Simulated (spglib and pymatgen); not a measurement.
Film: Li2FeBr4, Cmmm (No. 65), a = 7.8882 Å, b = 11.0044 Å, c = 3.8062 Å, α = β = γ = 90.00°.

Substrate: TiO2, P4₂/mnm (No. 136), a = b = 4.5998 Å, c = 2.9592 Å, α = β = γ = 90.00°; face (100).

Q: How well do low-index faces of Li2FeBr4 match TiO2 (100)? Give a small common cell within about 3 % in length and 1 % in angle.

A: One answer among several that fit: lattice matching after Zur and McGill, cells up to 250 Å², about 3 % in length and 1 % in angle, strain as put on the film; geometry alone, chemistry at the interface ignored.

| film face | film meshes | substrate meshes | area (Å²) | side 1 (Å) | side 2 (Å) | angle (°) | strain 1 (%) | strain 2 (%) |
|---|---|---|---|---|---|---|---|---|
| (100) | none | – | – | – | – | – | – | – |
| (010) | none | – | – | – | – | – | – | – |
| (001) | 5 | 16 | 217.8 | 12.78 | 17.42 | 77.9 | -2.0 | +2.7 |
| (110) | 8 | 15 | 204.2 | 13.80 | 14.80 | 90.0 | +1.9 | -2.8 |

TiO2: Structure: Materials Project mp-2657, relaxed with DFT.

The structure is the DFT-relaxed one (GGA, GGA+U or r2SCAN) of Materials Project entry mp-22967. Analysis: spglib and pymatgen, 0.01 Å.
